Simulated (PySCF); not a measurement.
Gas-phase reaction: GaH₃.NH₃ = GaNH₂ + 4 H

Method: PySCF energies plus ideal-gas RRHO corrections (1 bar). † marks an energy on the PBE0/def2-TZVP geometry and frequencies. CCSD(T) freezes the core. Open shells (unrestricted): H (multiplicity 2); the rest are closed-shell singlets. Ga: all electrons, no relativistic terms. Adducts (GaH₃.NH₃) have no counterpoise correction, and HF, PBE, BLYP, B3LYP and PBE0 lack dispersion. GaH₃.NH₃, GaNH₂: computed as isolated molecules; such fragments, hydroxides, amides, oligomers or adducts are transient or little studied in the gas. CCSD(T) isn't extrapolated to the basis-set limit.

```
level                ΔH°(298 K), kJ
-------------------  --------------
BLYP/def2-TZVP†                 907
CCSD(T)/def2-SVP†               940
CCSD(T)/def2-TZVPP†             965
HF/def2-TZVP†                     ?
PBE0/def2-SVP†                    ?
LDA/def2-TZVP†                    ?
```

Problem. Complete the blanks.

Solution. 
- HF/def2-TZVP†, ΔH°(298 K), kJ: 751
- PBE0/def2-SVP†, ΔH°(298 K), kJ: 942
- LDA/def2-TZVP†, ΔH°(298 K), kJ: 1044
